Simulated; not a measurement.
Conformers of C3H5NO (SMILES N#CCCO), B3LYP-D3(BJ)/def2-TZVP minima from an xTB search, which can miss the lowest.
Conformer 1 (charge 0, multiplicity 1):
```tsv
atom	x (Å)	y (Å)	z (Å)
N	2.1597	1.3143	0.4626
C	1.4767	0.4267	0.2010
C	0.5419	-0.6448	-0.1204
C	-0.9090	-0.2044	0.1370
O	-1.2929	0.8852	-0.6737
H	0.7821	-1.5234	0.4836
H	0.6623	-0.9139	-1.1716
H	-1.0411	0.0176	1.2012
H	-1.5718	-1.0293	-0.1233
H	-0.8080	1.6720	-0.3965
```
Conformer 2 (charge 0, multiplicity 1):
```xyz
10

N      2.8358    -0.6321    -0.0433
C      1.8275    -0.0799    -0.0316
C      0.5348     0.5911    -0.0163
C     -0.6227    -0.4051     0.0159
O     -1.8115     0.3687     0.0271
H      0.4776     1.2434     0.8575
H      0.4462     1.2230    -0.9024
H     -0.5427    -1.0331     0.9095
H     -0.5734    -1.0547    -0.8645
H     -2.5716    -0.2214     0.0480
```

Correlated levels freeze the cores. MP2 and its Hartree–Fock in cc-pVQZ are density fitted.

Programs: an electronic-structure code. Values without a source in brackets are computed.

The energy of conformer 2 above conformer 1 is E(conformer 2) − E(conformer 1). Total energies (hartree):

```json
[
 {"level": "HF/cc-pVTZ", "conformer 2": "-245.9037246", "conformer 1": "-245.9040703"},
 {"level": "MP2/cc-pVTZ", "conformer 2": "-246.8231487", "conformer 1": "-246.8245474"},
 {"level": "HF/cc-pVQZ", "conformer 2": "-245.9212141", "conformer 1": "-245.9214995"},
 {"level": "MP2/cc-pVQZ", "conformer 2": "-246.9033197", "conformer 1": "-246.9046039"},
 {"level": "CCSD(T)/cc-pVTZ", "conformer 2": "-246.8867051", "conformer 1": "-246.8880353"}
]
```

Work out the energy of conformer 2 above conformer 1 at the basis-set limit: extrapolate the MP2 correlation part as X⁻³, take Hartree–Fock from the larger set, and add the CCSD(T) − MP2 difference of cc-pVTZ.


1. Differences (1 hartree = 627.509 kcal/mol): HF/cc-pVTZ 0.217; MP2/cc-pVTZ 0.878; HF/cc-pVQZ 0.179; MP2/cc-pVQZ 0.806; CCSD(T)/cc-pVTZ 0.835.
2. Correlation parts, MP2 less HF: 0.661 in cc-pVTZ (X = 3), 0.627 in cc-pVQZ (X = 4).
3. Limit (4³·(0.627) − 3³·(0.661))/(4³ − 3³) = 0.602; with HF/cc-pVQZ it gives 0.781.
4. CCSD(T) less MP2 in cc-pVTZ: -0.043.
Result: 0.74 kcal/mol, against 0.88 at MP2/cc-pVTZ. It is an estimate of this method's limit, not of the exact value.
